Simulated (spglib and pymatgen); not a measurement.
MgZn₃S₄: monoclinic, a = 6.3123 Å, b = 3.8545 Å, c = 6.6932 Å, α = 90.00°, β = 90.05°, γ = 90.00°.

Question: Compute d for (2 -1 2) and (3 -1 3) and their interplanar angle.

Answer: d(2 -1 2) = 1.972 Å, d(3 -1 3) = 1.422 Å, angle between normals 9.1°; both lie in the zone [-1 0 1].

Question: Give the spacings of the planes (-2 2 3) and (0 2 -1) and the angle between them.

Answer: d(-2 2 3) = 1.324 Å, d(0 2 -1) = 1.852 Å, angle between normals 60.3°; both lie in the zone [-4 -1 -2].

Question: Compute d for (120) and (201) and their interplanar angle.

Answer: d(120) = 1.843 Å, d(201) = 2.854 Å, angle between normals 74.7°; both lie in the zone [2 -1 -4].

Coordinates from mp-1221971 of the Materials Project (computed, not measured). Worked out with spglib and pymatgen to 0.01 Å.
